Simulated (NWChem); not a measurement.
System: C3H7B; SMILES C=CBC

The following NWChem deck was run.

```
start job
memory heap 200 mb stack 900 mb global 1100 mb
geometry units angstroms noautosym nocenter noautoz
  B     -0.731014     0.636432    -0.056576
  H     -1.834482     1.110574    -0.121290
  C      0.478735     1.638995    -0.023513
  H      1.480587     1.199979     0.034728
  H      0.358173     2.327273     0.826905
  H      0.440949     2.286174    -0.912948
  C     -0.610359    -0.912248    -0.011587
  C      0.561055    -1.570424     0.058655
  H     -1.516052    -1.522021    -0.038056
  H      0.627166    -2.657519     0.088984
  H      1.512269    -1.042420     0.088847
end
basis spherical
  * library pcsseg-1
end
dft
  xc kt2
  iterations 150
end
property
  shielding 10 1 2 3 4 5 7 8 9 10 11
end
task dft property
```

All runs use the structure optimised with B3LYP/6-31G* (spherical d).

GIAO values for the isolated, static molecule; σ is the absolute isotropic shielding, δ = σ(reference) − σ with the isolated reference molecule computed at the same levels (13C: tetramethylsilane, 1H: tetramethylsilane).

Atoms are numbered as in the input.

Predict the main results of this run. (KT2/pcSseg-1, GIAO.) Quantities: δ H2 (ppm); δ C3 (ppm); δ H4 (rotor mean) (ppm); δ C8 (ppm); δ H9 (ppm); δ H10 (ppm); δ H11 (ppm).


```json
{
  "δ H2 (ppm)": "6.82",
  "δ C3 (ppm)": "8.7",
  "δ H4 (rotor mean) (ppm)": "0.96",
  "δ C8 (ppm)": "141.2",
  "δ H9 (ppm)": "7.14",
  "δ H10 (ppm)": "6.52",
  "δ H11 (ppm)": "6.72"
}
```
